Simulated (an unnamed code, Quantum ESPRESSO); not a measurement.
# 2H-WS2 on 2H-MoSe2, AA' stacking: the dipole at a withheld member of a series

How the rows were computed: Quantum ESPRESSO 7.5, PBE, GBRV ultrasoft. Cell and atoms are relaxed without a field with a D3(BJ) correction and then held. Sawtooth field with dipole correction, 17 Å of vacuum in the starting cell, Fermi-Dirac smearing of 0.002 Ry; bands along a path at each field. The series steps the field along the normal.

| field along the normal | dipole (e Å) |
| --- | --- |
| 0 V/Å | −0.003 |
| 0.05 V/Å | 0.024 |
| 0.1 V/Å | 0.051 |
| 0.2 V/Å | 0.104 |
| 0.3 V/Å | 0.157 |

To predict: What is the dipole at 0.4 V/Å?

By hand: The rows at 0.2 V/Å and 0.3 V/Å give a slope of (0.157 − (0.104))/(0.3 − (0.2)) = 0.53, so a straight line gives 0.210 e Å. A parabola through these and the row at 0.1 V/Å gives 0.210 e Å.

**Check.** 0.211 e Å. The line misses by −0.001 and the parabola by −0.001 e Å. Both misses are under 5 % of the step from the nearer row.

**Limits.** Ions are held; semilocal gaps are too small; in strong fields empty levels can belong to the vacuum; one stacking. The layers share one strained lattice. Members without a usable value, or on the other side of zero field or charge, are not listed.

Measured cost of this study's runs, whether or not they are used above (PBE, MoWSe2S2, 6 atoms), all on 4 MPI ranks of Arm Neoverse N1, shared host:

| program | run | k-mesh | cutoff | runs | wall time |
| --- | --- | --- | --- | --- | --- |
| Quantum ESPRESSO's pw.x | SCF | 12×12×1 | 40 Ry | 11 | 3.5 to 8.3 min each |
| Quantum ESPRESSO's pp.x | post-processing | – | – | 11 | 2 s each |
| Quantum ESPRESSO's pw.x | bands at fixed density | – | 40 Ry | 11 | 88 to 96 s each |

Each time is that of one step. Some steps read the files of earlier runs, which need not all be listed here.
